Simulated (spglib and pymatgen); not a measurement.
## Ca2InN: a form to analyse

```
CELL_PARAMETERS angstrom
      1.75131   -10.14677     0.00000
      1.75131    10.14677     0.00000
      0.00000     0.00000     4.97452
ATOMIC_POSITIONS crystal
  Ca 0.78116 0.21884 0.25000
  Ca 0.21884 0.78116 0.75000
  Ca 0.62110 0.37890 0.25000
  Ca 0.37890 0.62110 0.75000
  In 0.96176 0.03824 0.25000
  In 0.03824 0.96176 0.75000
  N  0.19927 0.80073 0.25000
  N  0.80073 0.19927 0.75000
```

Q: Give it as an XYZ file.

A: 
```xyz
8
Lattice="1.7513 -10.1468 0.0000 1.7513 10.1468 0.0000 0.0000 0.0000 4.9745" Properties=species:S:1:pos:R:3 pbc="T T T"
Ca     1.7513    -5.7057     1.2436
Ca     1.7513     5.7057     3.7309
Ca     1.7513    -2.4575     1.2436
Ca     1.7513     2.4575     3.7309
In     1.7513    -9.3707     1.2436
In     1.7513     9.3707     3.7309
N      1.7513     6.1029     1.2436
N      1.7513    -6.1029     3.7309
```

Structure: Materials Project mp-510086, relaxed with DFT. Worked out with spglib and pymatgen to 0.01 Å.
